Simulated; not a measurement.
# 1T-GeClBr bilayer (like faces together) in a perpendicular field

What dipole does a perpendicular field induce in the 1T-GeClBr bilayer (like faces together), and does the gap follow? A positive field points along +c.

Method: plane-wave DFT, PBE-D3(BJ), built-in PAW, in the first sound run; inputs show where later runs differ.

## 1. Set-up

The cell holds 6 atoms: 2 Br, 2 Ge and 2 Cl. Its edges and angles: a = 3.164 Å, b = 3.164 Å, c = 47.969 Å, α = 90.0°, β = 90.0°, γ = 120.0°. Regions: layer 1: 1T-GeClBr, 3 atoms (1 Br, 1 Ge and 1 Cl); layer 2: 1T-GeClBr, 3 atoms (1 Br, 1 Ge and 1 Cl). Vacuum lies along c.

Structure file:

```cif
data_structure
_symmetry_space_group_name_H-M 'P 1'
_symmetry_Int_Tables_number 1
_cell_length_a 3.1636
_cell_length_b 3.1636
_cell_length_c 47.9690
_cell_angle_alpha 90.000
_cell_angle_beta 90.000
_cell_angle_gamma 120.000
_cell_volume 415.78
loop_
_atom_site_label
_atom_site_type_symbol
_atom_site_fract_x
_atom_site_fract_y
_atom_site_fract_z
_atom_site_occupancy
Br1 Br 0.66667 0.33333 0.41172 1
Ge2 Ge 0.00000 0.00000 0.44288 1
Cl3 Cl 0.33333 0.66667 0.46769 1
Br4 Br 0.00000 0.00000 0.58828 1
Ge5 Ge 0.33333 0.66667 0.55712 1
Cl6 Cl 0.66667 0.33333 0.53231 1
```

## 2. Relaxation

The starting cell is a guess, so the in-plane lattice and the atoms are relaxed first, with the slab cut off from its images along the normal.

Input file input.yaml:

```yaml
crystal:
  lattice:
    - [3.16364, 0.0, 0.0]
    - [-1.58182, 2.7397926084, 0.0]
    - [0.0, 0.0, 47.9689877959]
  atoms:
    - { symbol: Br, position: [0.6666666667, 0.3333333333, 0.4117243433] }
    - { symbol: Ge, position: [0.0, 0.0, 0.4428789388] }
    - { symbol: Cl, position: [0.3333333333, 0.6666666667, 0.4676874566] }
    - { symbol: Br, position: [0.0, 0.0, 0.5882756567] }
    - { symbol: Ge, position: [0.3333333333, 0.6666666667, 0.5571210612] }
    - { symbol: Cl, position: [0.6666666667, 0.3333333333, 0.5323125434] }
  periodic: [true, true, false]
kpoints:
  mp_grid: { grid: [12, 12, 1] }
hamiltonian:
  xc: pbe
  dispersion: d3bj
scf:
  occupations: { method: fermi_dirac, width: 0.05 }
  convergence: { dr2_threshold: 1.0e-09 }
relax:
  f_tol: 0.004
  max_steps: 90
  cell: {}
output:
  write_potential: true
  write_density: true
  volumetric_format: npy
```

On the command line:

```console
> dft run input.yaml --threads 4 --pin off --max-ram 6144MiB --backend cpu --events-out ev --progress --plain --runs-dir out
```

Numbers of over 12 decimals in the logs are rounded to 6 here.

Log:

```text
Warning: relax.cell: scf.convergence.dr2_threshold = 1e-9 eV is looser than the 1.75899684971e-10 eV advised for a relaxation that steers and ends on the stress (1e-10 eV for each atom of the cell: 6, times the square of relax.cell.stress_2d_tol = 0.05 N/m over 18.5 Å (the atoms' height at the walk's start and 5 Å past either face), 2.707e-2 GPa, over a crystal's default 0.05). What an SCF threshold leaves in a stress goes as its square root, and in the free energy as the threshold itself, and one threshold admits the most on a small cell: [figures from the program's tests cut] Set scf.convergence.dr2_threshold to 1.75899684971e-10 eV or tighter. [rest of the remark cut]
Engine: dft, aarch64-unknown-linux-gnu
Pseudopotentials: kind: paw
Pseudopotential: Br, paw, valence charge 7, recommended cutoff 420 eV (normal), Br.paw
Pseudopotential: Ge, paw, valence charge 14, recommended cutoff 420 eV (normal), Ge.paw
Pseudopotential: Cl, paw, valence charge 7, recommended cutoff 420 eV (normal), Cl.paw
Functional definition: PBE
  parameter kappa = 0.804
  parameter beta = 0.066725
  exchange = pbe_x(kappa = kappa, mu = beta*pi^2/3)
  correlation = pbe_c(beta = beta)
Crystal: 6 atoms, lattice volume = 415.782 Å³
Basis set: ecut = 420 eV, 8033 PW (Γ), exchange–correlation on 48×48×648 points (8 copies of the dense FFT grid, shifted against one another)
Bands: 34, of which v1, the nominal top of the filled ones, is band 28 counted from 1 (27 counted from 0)
Symmetry: 6 space group operations
Space group: P3m1 (ITA 156), of the structure as read, at distance tolerance 7.5e-5 Å
k-points: 19 of 144 (time reversal used)
Non-local potential: Br, projectors of the file, l = 0: 2, l = 1: 2, l = 2: 2
Non-local potential: Ge, projectors of the file, l = 0: 2, l = 1: 2, l = 2: 3, l = 3: 1
Non-local potential: Cl, projectors of the file, l = 0: 2, l = 1: 2, l = 2: 2
PAW form: soft (Blöchl's): semilocal exchange-correlation on the pseudo side does not see the compensation charge
PAW one-centre angular grid: Br, 110 points (default); XC on 64 Gauss nodes
PAW one-centre angular grid: Ge, 590 points (default); XC on 64 Gauss nodes
PAW one-centre angular grid: Cl, 110 points (default); XC on 64 Gauss nodes
Initial density: superposition of atomic densities (neutral atoms: chi_scale 0, normalization atom), corrected by the library's trained network
Initial wavefunctions: pseudopotential atomic-orbital guess
Functional: x = pbe(κ = 0.804, μ = 0.219515), c = pbe(β = 0.066725)
SCF iter   1: F=—  HF=-16309.947173 eV  |F-HF|=—  |Δ(HF+E_count)|=         —  Δρ=2.94e-3  dr2=4.19e-2  ethr=1.77e-3  ⟨swp⟩=18.6  Hψ=5586  notcnv=0
preconditioner: auto → Resta (q_TF=auto, 1.953 Å⁻¹)  ε∞=1.5  [insulator: Δε(μ)=1.303 eV  Ē_g=18.488 eV  σ=0.050 eV  W_gap=1.00  n_scr=28 (ndim 8)  ℏωp=13.6 eV  f_vac=0.744  D(μ)=0.00/eV (n_scr^D=0)  ε∞_Penn≈1.5  vacuum switching on, ρ_ref=2.5e-2 e/Å³]
SCF iter   2: F=—  HF=-16309.949125 eV  |F-HF|=—  |Δ(HF+E_count)|=   1.95e-3  Δρ=1.87e-3  dr2=7.85e-2  ethr=7.49e-5  ⟨swp⟩=4.3  Hψ=1844  notcnv=0  defer=12
SCF iter   3: F=—  HF=-16309.951201 eV  |F-HF|=—  |Δ(HF+E_count)|=   2.08e-3  Δρ=1.78e-3  dr2=8.85e-2  ethr=7.49e-5  ⟨swp⟩=4.6  Hψ=1394  notcnv=0  defer=12
SCF iter   4: F=—  HF=-16309.944176 eV  |F-HF|=—  |Δ(HF+E_count)|=   7.02e-3  Δρ=8.37e-4  dr2=4.10e-3  ethr=7.49e-5  ⟨swp⟩=2.9  Hψ=1021  notcnv=0  defer=12
SCF iter   5: F=—  HF=-16309.945569 eV  |F-HF|=—  |Δ(HF+E_count)|=   1.39e-3  Δρ=1.12e-4  dr2=5.14e-5  ethr=7.33e-6  ⟨swp⟩=4.1  Hψ=1536  notcnv=0  defer=12
SCF iter   6: F=—  HF=-16309.945558 eV  |F-HF|=—  |Δ(HF+E_count)|=   1.07e-5  Δρ=7.15e-5  dr2=1.36e-4  ethr=9.18e-8  ⟨swp⟩=3.6  Hψ=1724  notcnv=0  defer=12
SCF iter   7: F=—  HF=-16309.945578 eV  |F-HF|=—  |Δ(HF+E_count)|=   1.94e-5  Δρ=8.73e-5  dr2=3.65e-4  ethr=9.18e-8  ⟨swp⟩=4.1  Hψ=1427  notcnv=0  defer=12  recentre
SCF iter   8: F=—  HF=-16309.945548 eV  |F-HF|=—  |Δ(HF+E_count)|=   2.94e-5  Δρ=4.24e-5  dr2=4.88e-5  ethr=9.18e-8  ⟨swp⟩=3.8  Hψ=1367  notcnv=0  defer=12
SCF iter   9: F=—  HF=-16309.945542 eV  |F-HF|=—  |Δ(HF+E_count)|=   6.00e-6  Δρ=1.66e-5  dr2=3.63e-6  ethr=8.71e-8  ⟨swp⟩=2.1  Hψ=770  notcnv=0  defer=12
SCF iter  10: F=—  HF=-16309.945562 eV  |F-HF|=—  |Δ(HF+E_count)|=   1.94e-5  Δρ=2.11e-6  dr2=3.18e-8  ethr=6.48e-9  ⟨swp⟩=2.9  Hψ=1403  notcnv=0  defer=12
SCF iter  11: F=—  HF=-16309.945562 eV  |F-HF|=—  |Δ(HF+E_count)|=   1.04e-8  Δρ=7.19e-7  dr2=2.07e-9  ethr=5.68e-11  ⟨swp⟩=3.8  Hψ=1766  notcnv=0  defer=12
SCF iter  12: F=—  HF=-16309.945562 eV  |F-HF|=—  |Δ(HF+E_count)|=   2.47e-9  Δρ=3.54e-7  dr2=2.27e-9  ethr=1.79e-12  ⟨swp⟩=13.3  Hψ=5902  notcnv=0
SCF iter  13: F=-16309.945562 eV  HF=-16309.945562 eV  |F-HF|=8.22e-10  |Δ(HF+E_count)|=  5.09e-11  Δρ=9.24e-8  dr2=2.77e-10  ethr=1.79e-12  ⟨swp⟩=9.6  Hψ=5103  notcnv=0
SCF 1 converged in 13 iterations: F = -16309.945562 eV  dr2 = 2.77e-10
  greatest PAW one-centre occupation: 0.999 electrons in one spin orbital (limit 2), on the Ge atom at site 1 (counted from 0), in its partial waves of l = 2
relax step   1: F+E_penalty+E_count = -16309.94556156 eV  Δ(F+E_penalty+E_count) = +0.000e0 eV  max|allowed force component| = 6.912e0 eV/Å  Δτ_max = 0.0000 Å  P = +84.330 N/m  Ω = 415.782 Å³  fix = [c, alpha, beta]  reactions: c +0.000 N/m  (13 SCF iters, accepted)
Crystal: 6 atoms, lattice volume = 454.331 Å³
Basis set: ecut = 420 eV, 9041 PW (Γ), exchange–correlation on 48×48×648 points (8 copies of the dense FFT grid, shifted against one another)
Initial density: handed on by an earlier stage of this run
Initial wavefunctions: those handed on with the density
iter 1 solved again at ethr=1.13e-3 eV; its pass at ethr=3.10e-3 eV (dr2=6.35e-1 eV) is discarded
SCF iter   1: F=—  HF=-16316.488498 eV  |F-HF|=—  |Δ(HF+E_count)|=         —  Δρ=6.37e-3  dr2=6.45e-1  ethr=1.13e-3  ⟨swp⟩=1.7  Hψ=4835  notcnv=0
preconditioner: auto → Resta (q_TF=auto, 1.925 Å⁻¹)  ε∞=1.6  [insulator: Δε(μ)=2.079 eV  Ē_g=17.369 eV  σ=0.050 eV  W_gap=1.00  n_scr=28 (ndim 8)  ℏωp=13.0 eV  f_vac=0.736  D(μ)=0.00/eV (n_scr^D=0)  ε∞_Penn≈1.6  vacuum switching on, ρ_ref=2.2e-2 e/Å³]
SCF iter   2: F=—  HF=-16316.474435 eV  |F-HF|=—  |Δ(HF+E_count)|=   1.41e-2  Δρ=4.58e-3  dr2=9.32e-1  ethr=1.13e-3  ⟨swp⟩=4.1  Hψ=1313  notcnv=0  defer=3
SCF iter   3: F=—  HF=-16316.392994 eV  |F-HF|=—  |Δ(HF+E_count)|=   8.14e-2  Δρ=2.63e-3  dr2=1.76e-1  ethr=1.13e-3  ⟨swp⟩=3.5  Hψ=1105  notcnv=0  defer=24
SCF iter   4: F=—  HF=-16316.378246 eV  |F-HF|=—  |Δ(HF+E_count)|=   1.47e-2  Δρ=1.50e-3  dr2=1.26e-2  ethr=3.14e-4  ⟨swp⟩=2.7  Hψ=940  notcnv=0  defer=24
[...]
relax step  10: F+E_penalty+E_count = -16320.20044246 eV  Δ(F+E_penalty+E_count) = -4.054e-5 eV  max|allowed force component| = 1.504e-3 eV/Å  Δτ_max = 0.0097 Å  P = -0.002 N/m  Ω = 597.595 Å³  energy of the carried Pulay correction = -7.440e-3 eV  fix = [c, alpha, beta]  reactions: c -0.000 N/m  (7 SCF iters, accepted)
relax step  11: F+E_penalty+E_count = -16320.36789935 eV  Δ(F+E_penalty+E_count) = -1.675e-1 eV  max|allowed force component| = 4.218e-4 eV/Å  Δτ_max = 0.0000 Å  P = +2.872 N/m  Ω = 597.595 Å³  fix = [c, alpha, beta]  reactions: c +0.000 N/m  stress off target by 2.87e0 N/m on what of the cell is left free  SCF on the basis re-selected at this cell (its energy is not comparable with the rows above)  (10 SCF iters)
relax step  12: F+E_penalty+E_count = -16320.42945762 eV  Δ(F+E_penalty+E_count) = -6.156e-2 eV  max|allowed force component| = 2.983e-2 eV/Å  Δτ_max = 0.0842 Å  P = +1.468 N/m  Ω = 619.791 Å³  energy of the carried Pulay correction = -5.531e-4 eV  fix = [c, alpha, beta]  reactions: c +0.000 N/m  (10 SCF iters, accepted)
relax step  13: F+E_penalty+E_count = -16320.45264321 eV  Δ(F+E_penalty+E_count) = -2.319e-2 eV  max|allowed force component| = 3.860e-2 eV/Å  Δτ_max = 0.0394 Å  P = +0.180 N/m  Ω = 641.447 Å³  energy of the carried Pulay correction = -1.355e-3 eV  fix = [c, alpha, beta]  reactions: c +0.000 N/m  (10 SCF iters, accepted)
relax step  14: F+E_penalty+E_count = -16320.45438229 eV  Δ(F+E_penalty+E_count) = -1.739e-3 eV  max|allowed force component| = 9.982e-3 eV/Å  Δτ_max = 0.0574 Å  P = +0.009 N/m  Ω = 647.172 Å³  energy of the carried Pulay correction = -1.622e-3 eV  fix = [c, alpha, beta]  reactions: c +0.000 N/m  (9 SCF iters, accepted)
relax step  15: F+E_penalty+E_count = -16320.45438428 eV  Δ(F+E_penalty+E_count) = -1.991e-6 eV  max|allowed force component| = 5.932e-3 eV/Å  Δτ_max = 0.0063 Å  P = +0.009 N/m  Ω = 647.702 Å³  energy of the carried Pulay correction = -1.647e-3 eV  fix = [c, alpha, beta]  reactions: c +0.000 N/m  (8 SCF iters, accepted)
relax step  16: F+E_penalty+E_count = -16320.45438742 eV  Δ(F+E_penalty+E_count) = -3.141e-6 eV  max|allowed force component| = 1.267e-3 eV/Å  Δτ_max = 0.0020 Å  P = -0.003 N/m  Ω = 647.754 Å³  energy of the carried Pulay correction = -1.650e-3 eV  fix = [c, alpha, beta]  reactions: c -0.000 N/m  (8 SCF iters, accepted)
iter 1 solved again at ethr=2.55e-7 eV; its pass at ethr=3.10e-3 eV (dr2=1.43e-4 eV) is discarded
SCF iter   1: F=—  HF=-16320.409536 eV  |F-HF|=—  |Δ(HF+E_count)|=         —  Δρ=5.25e-4  dr2=5.24e-5  ethr=2.55e-7  ⟨swp⟩=4.9  Hψ=6317  notcnv=0
preconditioner: auto → Resta (q_TF=auto, 1.814 Å⁻¹)  ε∞=1.9  [insulator: Δε(μ)=2.524 eV  Ē_g=9.385 eV  σ=0.050 eV  W_gap=1.00  n_scr=26 (ndim 8)  ℏωp=8.8 eV  f_vac=0.733  D(μ)=0.00/eV (n_scr^D=0)  ε∞_Penn≈1.9  vacuum switching on, ρ_ref=6.4e-3 e/Å³]
SCF iter   2: F=—  HF=-16320.441312 eV  |F-HF|=—  |Δ(HF+E_count)|=   3.18e-2  Δρ=2.64e-4  dr2=2.01e-5  ethr=9.36e-8  ⟨swp⟩=2.4  Hψ=999  notcnv=0
SCF iter   3: F=—  HF=-16320.452221 eV  |F-HF|=—  |Δ(HF+E_count)|=   1.09e-2  Δρ=1.11e-4  dr2=1.11e-5  ethr=3.59e-8  ⟨swp⟩=3.0  Hψ=1086  notcnv=0
SCF iter   4: F=—  HF=-16320.455003 eV  |F-HF|=—  |Δ(HF+E_count)|=   2.78e-3  Δρ=3.21e-5  dr2=6.55e-6  ethr=1.99e-8  ⟨swp⟩=2.1  Hψ=912  notcnv=0
SCF iter   5: F=—  HF=-16320.455263 eV  |F-HF|=—  |Δ(HF+E_count)|=   2.60e-4  Δρ=1.20e-5  dr2=2.65e-7  ethr=1.17e-8  ⟨swp⟩=1.5  Hψ=764  notcnv=0
SCF iter   6: F=—  HF=-16320.455465 eV  |F-HF|=—  |Δ(HF+E_count)|=   2.02e-4  Δρ=2.59e-6  dr2=1.10e-8  ethr=4.73e-10  ⟨swp⟩=2.5  Hψ=1001  notcnv=0
SCF iter   7: F=—  HF=-16320.455472 eV  |F-HF|=—  |Δ(HF+E_count)|=   6.84e-6  Δρ=5.90e-7  dr2=4.56e-9  ethr=1.97e-11  ⟨swp⟩=3.3  Hψ=1283  notcnv=0
SCF iter   8: F=—  HF=-16320.455472 eV  |F-HF|=—  |Δ(HF+E_count)|=   5.20e-7  Δρ=2.58e-7  dr2=2.51e-9  ethr=8.14e-12  ⟨swp⟩=2.1  Hψ=895  notcnv=0
SCF iter   9: F=-16320.455472 eV  HF=-16320.455472 eV  |F-HF|=9.42e-10  |Δ(HF+E_count)|=   1.04e-8  Δρ=1.00e-7  dr2=1.41e-10  ethr=1.79e-12  ⟨swp⟩=9.0  Hψ=4657  notcnv=0
SCF 17 converged in 9 iterations: F = -16320.455472 eV  dr2 = 1.41e-10
relax step  17: F+E_penalty+E_count = -16320.45547241 eV  Δ(F+E_penalty+E_count) = -1.085e-3 eV  max|allowed force component| = 1.342e-3 eV/Å  Δτ_max = 0.0000 Å  P = -0.016 N/m  Ω = 647.754 Å³  fix = [c, alpha, beta]  reactions: c -0.000 N/m  stress off target by 1.55e-2 N/m on what of the cell is left free  SCF on the basis re-selected at this cell (its energy is not comparable with the rows above)  (9 SCF iters)
basis re-selected at this cell: Δ(F+E_penalty+E_count) = -1.085e-3 eV, ΔP = -0.013 N/m vs the last step (what re-selecting the basis moved, of the pressure what is left beyond the Pulay correction that the steps carried, after the strain that the cell walked since its last selection, with what the two solves' SCF thresholds leave and, on support functions, any second-order correction that the steps lacked; it is no m [...]
SCF converged after 9 iterations
Free energy (F): -16320.455472 eV
Harris-Foulkes:  -16320.455472 eV  (|F-HF|=9.42e-10)
Internal energy: -16320.455472 eV  (E = F + TS)
E sigma→0 (E₀):  -16320.455472 eV
Fermi energy:    -5.243975 eV
--- Per-component energies (eV) ---
  E_band       = -1035.007190
  E_kinetic    = 802.392628
  E_local      = -180920.140945  (includes V_loc(G=0)·N_el)
  E_nonlocal   = 1020.408423
  E_hartree    = 89625.339434
  E_xc         = -891.423836
  E_vxc        = -575.645664  (∫ρ·V_xc dr)
  E_paw        = -9835.291891  (= ΣΔE_a)
  E_vpaw       = -612.699308  (= ΣTr[D̂ρ^β])
  E_aug_tail   = 0.000848  (compensation charges beyond the density's cutoff)
  E_ewald      = 83879.382463
  E_disp       = -1.122597  (pairwise vdW)
  E_smearing   = -0.000000  (= −TS)
  E_closure    = -0.000000  (closes the sum)
  Σ components = -16320.455472   (vs F -16320.455472, Δ=0.00e0)
--- Forces (eV/Å), atoms counted from 1 ---
  atom   1  Br     0.00000000    -0.00000000     0.00046450
  atom   2  Ge     0.00000000    -0.00000000     0.00056730
  atom   3  Cl    -0.00000000     0.00000000    -0.00133365
  atom   4  Br     0.00000000    -0.00000000    -0.00048414
  atom   5  Ge     0.00000000    -0.00000000    -0.00055608
  atom   6  Cl     0.00000000     0.00000000     0.00134175
  max |Σ_I F_I| component: 3.10e-7 eV/Å
--- 2D stress c σ (N/m, compression-positive) ---
       -0.015503       0.000000      -0.000000
       -0.000000      -0.015503      -0.000000
       -0.000000      -0.000000      -0.000000
  P = ½ c Tr σ = -0.0155 N/m
--- Band table (eV; the first three rows and the last of 19) ---
  k-point 0: bands = [... 24 lower, -7.6943, -7.6943, -7.2842, -6.8965, -4.0657, -4.0064, -2.7796, -2.7796, ... 2 higher]
  k-point 1: bands = [... 24 lower, -7.7346, -7.7135, -7.0074, -6.7615, -3.8254, -3.7709, -2.8390, -2.7999, ... 2 higher]
  k-point 2: bands = [... 24 lower, -7.7956, -7.7673, -6.7217, -6.6494, -3.4983, -3.3755, -2.7393, -2.6652, ... 2 higher]
  k-point 18: bands = [... 24 lower, -8.2084, -8.1391, -6.6666, -6.6308, -2.3641, -2.3194, -2.1163, -2.0423, ... 2 higher]
--- Relaxed structure (15 steps of the walk, 14 accepted, 2 SCFs on fresh bases) ---
  F+E_penalty+E_count = -16320.45547241 eV   max|allowed force component| = 1.342e-3 eV/Å   (the final SCF, on the basis selected at the relaxed cell)
  cell:  # Å, volume = 647.7536 Å³
    - [3.948747, 0.0, 0]
    - [-1.974374, 3.419715, 0]
    - [0, 0, 47.9689877959]
  atoms:
    - { symbol: Br, position: [0.666667, 0.333333, 0.404535] }
    - { symbol: Ge, position: [0, 0, 0.439124] }
    - { symbol: Cl, position: [0.333333, 0.666667, 0.469099] }
    - { symbol: Br, position: [0, 0, 0.595462] }
    - { symbol: Ge, position: [0.333333, 0.666667, 0.560877] }
    - { symbol: Cl, position: [0.666667, 0.333333, 0.530903] }
```

It took 2.9 min on 4 threads of Arm Neoverse V1, shared host; peak memory 1.1 GiB.

The steps of the relaxation:

```
step  energy less that of the first step (eV)  largest force component (eV/Å)  volume (Å³)
   1                                   0.0000                          6.9120       415.78
   2                                  -6.4355                          3.5143       454.33
   3                                  -9.0600                          1.0631       497.63
   4                                  -9.9478                          0.3886       543.25
   5                                 -10.2424                          0.0794       590.34
   6                                 -10.2520                          0.0885       597.38
   7                                 -10.2499                          0.1211       595.77
   8                                 -10.2540                          0.0148       597.37
   9                                 -10.2548                          0.0056       597.61
  10                                 -10.2549                          0.0015       597.59
 11*                                 -10.4223                          0.0004       597.59
  12                                 -10.4839                          0.0298       619.79
  13                                 -10.5071                          0.0386       641.45
  14                                 -10.5088                          0.0100       647.17
  15                                 -10.5088                          0.0059       647.70
  16                                 -10.5088                          0.0013       647.75
 17*                                 -10.5099                          0.0013       647.75
```

Relaxation steps marked * repeat the geometry before them on a plane-wave basis chosen anew for their cell, so energy and pressure can jump there. Relaxation step 7 was tried and not accepted.

Forces are held to the 6 operations that the run works with; a distortion that breaks them can't arise in this run.

```csv
cell as run,before,after,change
a (Å),3.164,3.949,+24.8 %
b (Å),3.164,3.949,+24.8 %
```

The atoms that moved most (Å, along periodic axes as changes of fractional coordinates times the final cell, across vacuum about the mean position):

```
atom     dx     dy      dz  length
 Br1  0.000  0.000  -0.345   0.345
 Br4  0.000  0.000   0.345   0.345
 Ge5  0.000  0.000   0.180   0.180
 Ge2  0.000  0.000  -0.180   0.180
 Cl3  0.000  0.000   0.068   0.068
 Cl6  0.000  0.000  -0.068   0.068
```

The relaxed structure:

```xyz
6
Lattice="3.9487 0.0000 0.0000 -1.9744 3.4197 0.0000 0.0000 0.0000 47.9690" Properties=species:S:1:pos:R:3
Br    1.9744    1.1399   19.4051
Ge    0.0000    0.0000   21.0643
Cl    0.0000    2.2798   22.5022
Br    0.0000    0.0000   28.5637
Ge    0.0000    2.2798   26.9047
Cl    1.9744    1.1399   25.4669
```

This step gave:

```yaml
gap_on_the_k_mesh: 2.523 eV
```

The lattice constant a goes from 3.164 to 3.949 Å.

[end of part 1 of 3]

[Logs are printed without paths, hosts, clocks, repeated set-up lines and the standing remarks that a program may print on its own settings, such as how far it seeks lower states.]

[Hosts, paths, dates, database ids (printed as entryN), source tags and the programs' standing remarks are cut or masked in the printed files.]

[Maps of the electrostatic potential energy from the program leave out the sawtooth potential of an applied field or a dipole correction, so their vacuum need not be flat; planar profiles and work functions include it.]
